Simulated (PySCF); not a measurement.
Gas-phase reaction: GaNH2 + 4 HCl = GaH3 + 4 Cl + NH3

Computed with PySCF (xtb for GFN2) and rigid-rotor harmonic-oscillator thermochemistry at 1 bar. † marks an energy on the PBE0/def2-TZVP geometry and frequencies; other levels use their own. 6-31G* has spherical d functions here. Open shells (unrestricted): Cl (multiplicity 2); the rest are closed-shell singlets. GFN2 has no spin-polarisation term. Spin-orbit splitting is ignored; it lowers the true energy and changes the entropy of Cl. B3LYP is the form with VWN-RPA correlation. Ga: all electrons, no relativistic terms. GaNH2, GaH3: computed as isolated molecules; such fragments, hydroxides, amides, oligomers or adducts are transient or little studied in the gas.

M06-2X/def2-TZVP† gives ΔH°(298 K) = 861 kJ.

Problem. What do B3LYP/6-31G*, ωB97X-V/def2-TZVP†, GFN2-xTB give?

Solution. B3LYP/6-31G*: 766 kJ; ωB97X-V/def2-TZVP†: 833 kJ; GFN2-xTB: 856 kJ. For scale, ΔH°(298 K) is 861 kJ at this level, 860 kJ at ωB97M-V/def2-TZVP†, and runs from 459 to 1019 kJ over the 20 levels computed.
